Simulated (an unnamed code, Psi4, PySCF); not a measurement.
Molecule: Li3, charge 0, multiplicity 2. SMILES: [Li][Li][Li]
Geometry from a B3LYP-D3(BJ)/def2-TZVP (unnamed code) optimisation:
```
Li
Li 1 2.7852
Li 1 2.7852 2 75.11
```
Charge 0, spin multiplicity 2.

Property: enthalpy of formation at 298 K, in kcal/mol. Terms: no dispersion term unless named; 6-31G* and kin with 6d, 5d where marked; valence correlation only; 6-311+G** with 5d; non-relativistic; open shells spin-unrestricted; LANL2DZ all-electron up to Ne; no spin-orbit coupling. Ab initio and DFT rows: single points at B3LYP-D3(BJ) geometries (unnamed code), with unscaled harmonic terms from B3LYP/6-31G* (unnamed code) at its own minima, enthalpies of formation by atomisation with measured atoms. A UHF reference is markedly spin-contaminated in at least one set, which strains HF and MP2.

```csv
level,program,enthalpy of formation at 298 K (kcal/mol)
HF/STO-3G,unnamed code,97.0
SVWN5/6-31G*,unnamed code,75.2
PBE/LANL2DZ,unnamed code,79.7
BP86/def2-SVP,PySCF,79.1
BP86/6-31G* (5d),PySCF,80.7
B3LYP/STO-3G,unnamed code,74.2
B3LYP/LANL2DZ,unnamed code,81.8
B3LYP/6-31G*,unnamed code,82.3
B3LYP/def2-SVP,unnamed code,80.8
PBE0/6-311+G**,unnamed code,79.8
wB97X-D/6-311+G**,Psi4,-32.7
MP2/LANL2DZ,unnamed code,94.8
MP2/6-311+G**,unnamed code,90.6
B3PW91/6-31G* (5d),PySCF,83.2
PBE0/def2-TZVPD,unnamed code,81.5
```

No value to compare with is used here. The 14 habitual levels span -32.7 (wB97X-D/6-311+G**) to 97.0 kcal/mol (HF/STO-3G); PBE0/def2-TZVPD gives 81.5.

The levels are drawn from those run, B3LYP/6-31G* more often than the rest, none by its result; left out are runs that failed, that the program found above a lower state of the same kind, or whose <S^2> lies over 0.5 above the pure value.
